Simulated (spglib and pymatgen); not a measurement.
A powder of LuNi5 is hexagonal.

Simulated powder pattern, Cu Kα1, λ = 1.54056 Å (kinematic, ideal powder, no thermal factors, no anomalous dispersion; the 18 strongest lines at most, above 1 %, up to 2θ = 90°):

```csv
2θ (°),I/Imax (%)
21.47,4.0
22.76,8.1
31.49,58
37.64,34
43.74,36
44.44,100
46.49,26
49.87,3.0
61.30,16
64.13,16
65.74,21
67.95,6.0
72.69,22
76.73,4.7
80.37,15
84.79,15
86.34,6.3
88.85,6.8
```

What lattice and cell parameters give these lines?

Centring P, a = b = 4.7751 Å, c = 3.9031 Å, α = β = 90.00°, γ = 120.00°. Lines: 21.47° (1 0 -1 0), 22.76° (0001), 31.49° (1 0 -1 1), 37.64° (1 1 -2 0), 43.74° (2 0 -2 0), 44.44° (1 1 -2 1), 46.49° (0002), 49.87° (2 0 -2 1), 61.30° (1 1 -2 2), 64.13° (2 1 -3 1), 65.74° (2 0 -2 2), 67.95° (3 0 -3 0), 72.69° (3 0 -3 1), 76.73° (1 0 -1 3), 80.37° (2 2 -4 0), 84.79° (1 1 -2 3), 86.34° (3 0 -3 2), 88.85° (3 1 -4 1). The structure behind the pattern has space group P6/mmm (No. 191); the lines alone need not fix it.

Structure: Materials Project mp-11491, relaxed with DFT. Analysis: spglib and pymatgen, 0.01 Å.
